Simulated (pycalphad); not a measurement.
## Freezing of Al-Zn-Sn alloys with rising Sn

All values are pycalphad results on the COST 507 light-alloy database (1999) (1 atm), not direct measurements. The database dates from 1999; later assessments differ in places, in temperatures and in the compounds included. Amounts are mole fractions of atoms.

Scheil-Gulliver runs (no diffusion in the solid, steps of 2 K) beside full equilibrium.

```
alloy                     liquidus (K)  Scheil, half solid (K)  Scheil, 80 % solid (K)  Scheil, invariant end (K)  liquid left at that end  equilibrium solidus (K)
------------------------  ------------  ----------------------  ----------------------  -------------------------  -----------------------  -----------------------
Al-5.81Zn-3.89Sn (at.%)            892                     868                     825                        471                     0.04                      471
Al-5.81Zn-5.19Sn (at.%)            887                     861                     815                        471                     0.06                      471
Al-5.81Zn-7.79Sn (at.%)            877                     850                     792                        471                     0.09                      471
Al-5.81Zn-15.57Sn (at.%)           ___                     ___                     ___                        471                      ___                      471
```

Question: Fill in the missing entries.

Answer: 
- Al-5.81Zn-15.57Sn (at.%), liquidus (K): 860
- Al-5.81Zn-15.57Sn (at.%), Scheil, half solid (K): 832
- Al-5.81Zn-15.57Sn (at.%), Scheil, 80 % solid (K): 548
- Al-5.81Zn-15.57Sn (at.%), liquid left at that end: 0.18
